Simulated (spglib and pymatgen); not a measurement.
Space group P2₁/c (No. 14); a = 6.805 Å, b = 7.235 Å, c = 12.078 Å, α = 90.00°, β = 123.44°, γ = 90.00°

| atom | site | symmetry | x | y | z |
|---|---|---|---|---|---|
| Na | 2b | -1 | 0.5000 | 0.5000 | 0.5000 |
| Na | 4e | 1 | 0.7151 | 0.4218 | 0.2400 |
| Ho | 2c | -1 | 0.0000 | 0.0000 | 0.5000 |
| Cl | 4e | 1 | 0.1004 | 0.5647 | 0.2404 |
| Cl | 4e | 1 | 0.2483 | 0.1940 | 0.0793 |
| Cl | 4e | 1 | 0.3809 | 0.6796 | 0.0646 |

Task: List the strongest reflections for Cu Kα radiation (λ = 1.54184 Å).

Result: Simulated powder pattern, Cu Kα, λ = 1.54184 Å (kinematic, ideal powder, no thermal factors, no anomalous dispersion; the 30 strongest lines at most, above 1 %, up to 2θ = 90°):

```tsv
2θ (°)	I/Imax (%)	hkl
15.07	100	(011)
15.61	36	(100)
15.82	44	(-1 0 2)
17.60	38	(002)
17.90	79	(-1 1 1)
24.61	18	(020)
25.06	41	(111)
25.34	37	(-1 1 3)
26.19	10	(-2 0 2)
29.00	16	(-2 1 2)
29.27	39	(120)
29.31	15	(013)
29.83	41	(-1 0 4)
30.24	45	(-2 1 1)
35.63	20	(004)
36.25	36	(-2 2 2)
38.77	16	(122)
39.65	26	(-1 3 1)
39.96	12	(113)
39.99	10	(-2 1 5)
40.33	17	(-1 1 5)
40.38	20	(220)
40.75	13	(-2 2 4)
43.60	14	(131)
43.77	14	(-1 3 3)
43.79	25	(024)
45.37	28	(-3 1 1)
45.87	25	(-3 1 5)
54.04	10	(213)
54.23	12	(-2 3 5)
```

Coordinates from mp-29836 of the Materials Project (computed, not measured). Worked out with spglib and pymatgen to 0.01 Å.
